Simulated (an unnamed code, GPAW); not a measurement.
## 1T-ZnBrI monolayer: simulated STM images

Wanted: filled- and empty-state images of 1T-ZnBrI monolayer, with its work function.

Calculated with GPAW 26.7.0 and the unnamed code; unnamed-code plane waves; layer without images along its normal, relaxation of atoms and in-plane cell, in the first sound run; inputs show where later runs differ.

Report form: the programs' logs are mostly left out.

## (1) Set-up

The cell holds 3 atoms: 1 I, 1 Zn and 1 Br. Cell: a = 3.707 Å, b = 3.707 Å, c = 20.459 Å, α = 90.0°, β = 90.0°, γ = 120.0°. Vacuum lies along c.

## (2) Relaxing the atoms

The atoms are relaxed first, since the surface dipole, and with it the work function, follows the positions of the outer layers.

input.yaml reads:

```yaml
crystal:
  lattice:
    - [3.707297, 0.0, 0.0]
    - [-1.8536485, 3.2106133814, 0.0]
    - [0.0, 0.0, 20.4591155468]
  atoms:
    - { symbol: I, position: [0.6666666667, 0.3333333333, 0.4399017142] }
    - { symbol: Zn, position: [0.0, 0.0, 0.5093430249] }
    - { symbol: Br, position: [0.3333333333, 0.6666666667, 0.5600982858] }
  periodic: [true, true, false]
kpoints:
  mp_grid: { grid: [9, 9, 1] }
hamiltonian:
  xc: pbe
scf:
  occupations: { method: fermi_dirac, width: 0.05 }
relax:
  f_tol: 0.01
  max_steps: 90
  cell: {}
```

On the command line:

```
$ dft run input.yaml --threads 4 --pin off --max-ram 8192MiB --backend cpu --events-out ev --progress --plain --runs-dir out
```

Elapsed: 14 s, on 4 threads of Intel Xeon Platinum 8488C (Sapphire Rapids), shared host; peak memory 0.72 GiB; 49 s of CPU time.

The steps of the relaxation:

```tsv
step	energy less that of the first step (eV)	largest force component (eV/Å)	volume (Å³)
1	0.0000	4.4323	341.82
2	-1.2329	2.0692	347.87
3	-1.6407	0.7590	365.21
4	-1.7336	0.2058	381.90
5	-1.7431	0.0577	392.11
6	-1.7435	0.0142	391.01
7	-1.7435	0.0011	391.28
8*	-1.7463	0.0013	391.28
```

Relaxation steps marked * repeat the geometry before them on a plane-wave basis chosen anew for their cell, so energy and pressure can jump there.

The run keeps the 6 symmetry operations that it works with, so distortions that break them were not tested.

```tsv
cell as run	before	after	change
a (Å)	3.707	3.966	+7.0 %
b (Å)	3.707	3.966	+7.0 %
```

The atoms that moved most (Å, along periodic axes as changes of fractional coordinates times the final cell, across vacuum about the mean position):

```tsv
atom	dx	dy	dz	length
Br3	0.000	0.000	0.346	0.346
I1	0.000	0.000	-0.292	0.292
Zn2	0.000	0.000	-0.054	0.054
```

The relaxed structure:

```xyz
3
Lattice="3.9664 0.0000 0.0000 -1.9832 3.4350 0.0000 0.0000 0.0000 28.7182" Properties=species:S:1:pos:R:3
I     1.9832    1.1450    8.7080
Zn    0.0000    0.0000   10.3668
Br    0.0000    2.2900   11.8050
```

This step gave:

```
free energy         : -13616.9941 eV
gap by band count   : 2.253 eV
symmetry operations : 6
```

The relaxation lowered the energy of the cell by 1.75 eV.

## (3) Plane waves, PBE

The work function is the vacuum plateau of the electrostatic potential less the Fermi level; a dipole layer lets the two faces have plateaus of their own.

This step: GPAW, PAW setups; slab in vacuum (GPAW 26.7.0).

The cell differs from the one that the last finished run ended in (c 28.718 → 21.097 Å).

run.py reads:

```python
import json
import numpy as np
from ase import Atoms
from ase.dft.stm import STM
from gpaw import GPAW, PW

slab = Atoms(
    ['I', 'Zn', 'Br'],
    positions=[
        [1.98321, 1.14501, 9.00000],
        [-0.00000, 0.00000, 10.65881],
        [0.00000, 2.29001, 12.09700]],
    cell=[[3.96642, -0.0, -0.0], [-1.98321, 3.43502, -0.0], [-0.0, -0.0, 21.097]],
    pbc=[True, True, False])

slab.calc = GPAW(mode=PW(400), xc='PBE', kpts={'size': (9, 9, 1), 'gamma': True},
                 occupations={'name': 'fermi-dirac', 'width': 0.05}, nbands='140%',
                 convergence={'density': 1e-05}, maxiter=200,
                 poissonsolver={'dipolelayer': 'xy'},
                 symmetry={'tolerance': 1e-3}, txt='slab.txt')
result = {}
energy = slab.get_potential_energy()
fermi = slab.calc.get_fermi_level()
v = slab.calc.get_electrostatic_potential().mean((0, 1)) - fermi
n = slab.calc.get_pseudo_density().mean((0, 1))
L = slab.cell[2, 2]
z = np.arange(len(v)) * L / len(v)
low, high = slab.positions[:, 2].min(), slab.positions[:, 2].max()
below, above = np.interp([low - 6.8, high + 6.8], z, v)
slopes = [np.interp(x, z, np.gradient(v, z)) for x in (low - 6.8, high + 6.8)]
eps = np.array([[slab.calc.get_eigenvalues(k, s) for k in range(len(slab.calc.get_ibz_k_points()))]
                for s in range(slab.calc.get_number_of_spins())]) - fermi
top, bottom = eps[eps < 0].max(), eps[eps > 0].min()
dipole = slab.get_dipole_moment()[2]
print(f'energy {energy:.4f} eV, Fermi level {fermi:.4f} eV, dipole {dipole:.5f} e A')
print(f'potential 6.8 A off the faces, from the Fermi level: lower {below:.4f} eV, upper {above:.4f} eV')
print(f'slope of the potential there: lower {slopes[0]:.5f}, upper {slopes[1]:.5f} eV/A')
print(f'nearest levels on the mesh: {top:.4f} and {bottom:.4f} eV')
print('magnetic moment', round(slab.get_magnetic_moment(), 3))
result.update(energy=energy, fermi=fermi, dipole=dipole, below=below, above=above, slopes=slopes, edges=[top, bottom],
              z=z.tolist(), v=v.tolist(), n=n.tolist(), positions=slab.positions.tolist(),
              forces=slab.get_forces(apply_constraint=False).tolist(), moments=slab.get_magnetic_moments().tolist())

# Images need the states of the whole zone, up to time reversal
slab.calc = slab.calc.fixed_density(symmetry={'point_group': False}, txt='states.txt',
                                    convergence={'bands': 'CBM+2.3'})
stm = STM(slab)
result['stm'] = []
for bias in [-1.5, 2.0]:
    height = high + 4.0
    current = stm.get_averaged_current(bias, height)
    x, y, h = stm.scan(bias, current)
    i, f = divmod(height / L * stm.ldos.shape[2], 1)
    I = abs((1 - f) * stm.ldos[:, :, int(i)] + f * stm.ldos[:, :, int(i) + 1])
    print(f'bias {bias} V: mean current at 4.0 A {current:.4e}, corrugation {np.ptp(h):.4f} A')
    result['stm'].append(dict(bias=bias, current=current, h=(h - high).tolist(), I=I.tolist()))
json.dump(result, open('result.json', 'w'))
```

On the command line:

```
$ OMP_NUM_THREADS=1 OPENBLAS_NUM_THREADS=1 python run.py
```

Numbers from this step:

| Quantity | Value |
| --- | --- |
| dipole along the normal | -0.02842 e·Å |
| levels nearest the Fermi level on the mesh | -1.202, 1.060 eV from the Fermi level |
| upper work function | 5.139 eV |
| lower work function | 4.760 eV |
| corrugation 2 | 0.06814 Å |
| upper ionisation energy | 6.341 eV |

The electrostatic potential energy of an electron (without an applied field's), less the Fermi level, planar mean by z:

```tsv
z (Å)	electrostatic potential energy of an electron (without an applied field's), less the Fermi level, planar mean (eV)
0.0	4.95
0.5	4.76
1.0	4.76
1.5	4.76
2.0	4.76
2.5	4.76
3.0	4.76
3.5	4.76
4.0	4.76
4.5	4.76
5.0	4.76
5.5	4.76
6.0	4.75
6.5	4.72
7.0	4.60
7.5	4.06
8.0	1.74
8.5	-6.49
9.0	-16.4
9.5	-7.60
10.0	-2.39
10.5	-5.79
11.0	-4.41
11.5	-3.74
12.0	-10.8
12.5	-4.73
13.0	2.71
13.5	4.64
14.0	5.04
14.5	5.12
15.0	5.13
15.5	5.14
16.0	5.14
16.5	5.14
17.0	5.14
17.5	5.14
18.0	5.14
18.5	5.14
19.0	5.14
19.5	5.14
20.0	5.14
20.5	5.14
```

Pseudo valence density, planar mean against z:

```tsv
z (Å)	pseudo valence density, planar mean (e/Å³)
5	2.0e-5
6	4.0e-4
7	0.00802
8	0.130
9	0.150
10	0.297
11	0.611
12	0.297
13	0.128
14	0.00564
15	2.6e-4
16	1.2e-5
```

Tip height over the top atom over a1 and a2. Sample bias 2 V, constant current at the mean current 4.0 Å over the top atom.

Values in Å, 12 rows by 16 columns, each cell a mean:
```
3.957 3.964 3.974 3.986 3.998 4.006 4.012 4.014 4.014 4.010 4.004 3.995 3.982 3.970 3.961 3.956
3.970 3.978 3.988 3.998 4.008 4.013 4.016 4.017 4.015 4.010 4.003 3.994 3.982 3.972 3.966 3.965
3.985 3.993 4.001 4.009 4.015 4.018 4.019 4.018 4.015 4.010 4.003 3.995 3.986 3.979 3.976 3.978
4.001 4.006 4.012 4.016 4.019 4.020 4.020 4.018 4.015 4.010 4.005 3.999 3.993 3.990 3.991 3.994
4.009 4.013 4.016 4.018 4.020 4.020 4.019 4.017 4.014 4.011 4.007 4.003 4.000 3.999 4.002 4.005
4.013 4.015 4.016 4.017 4.017 4.017 4.016 4.015 4.013 4.011 4.009 4.007 4.006 4.006 4.008 4.010
4.011 4.010 4.010 4.010 4.010 4.010 4.011 4.011 4.010 4.010 4.010 4.009 4.009 4.010 4.010 4.010
4.003 4.001 4.000 4.000 4.001 4.003 4.005 4.007 4.008 4.010 4.010 4.011 4.010 4.008 4.008 4.006
3.991 3.988 3.987 3.988 3.991 3.996 4.000 4.004 4.007 4.009 4.010 4.010 4.007 4.004 4.000 3.996
3.973 3.970 3.971 3.975 3.983 3.990 3.997 4.003 4.008 4.010 4.009 4.007 4.001 3.995 3.987 3.980
3.960 3.959 3.963 3.970 3.982 3.992 4.000 4.007 4.010 4.010 4.009 4.004 3.995 3.985 3.974 3.966
3.953 3.956 3.964 3.974 3.988 3.998 4.006 4.011 4.012 4.011 4.007 4.000 3.988 3.976 3.965 3.957
```
Columns: a1 from 0 to 0.95; rows upwards: a2 from 0 to 0.95.

Local density of states summed over the bias window over a1 and a2. Sample bias 2 V, constant height 4.0 Å over the top atom.

Ten even steps from '0' (6.73 × 1e-6 arbitrary) to '9' (7.77 × 1e-6 arbitrary):
```
00124567888876542100
01235678999876532100
12356789999876532111
34567899999876543222
45678999999876543333
66789999999876654445
77899999999877655556
88999999999887766677
88999999998887777778
88999999988887777788
88888888888888778888
87777777888888888888
76666667777888888777
65555566777788877776
44334455677788777655
32223345677888776543
11112345677887765432
00012345778887754321
00012356788887653210
00013467888887643100
```
Columns: a1 from 0 to 0.95; rows upwards: a2 from 0 to 0.95.

The layer is gapped, so the Fermi level lies somewhere inside the gap, set by smearing and numerics, and these work functions are no property of the material; the band edges below the vacuum level are. The potential is flat to 3.1e-5 eV/Å where it is read, so the vacuum is wide enough. The geometry is the other program's minimum; here the largest force on a free atom is 0.0042 eV/Å. At -1.5 V the search found no usable constant-current contour near the set height, so the printed corrugation is no image; it is left out.

[end of part 1 of 2]

[Logs are printed without paths, hosts, clocks, repeated set-up lines and the standing remarks that a program may print on its own settings, such as how far it seeks lower states.]

[Hosts, paths, dates, database ids (printed as entryN), source tags and the programs' standing remarks are cut or masked in the printed files.]
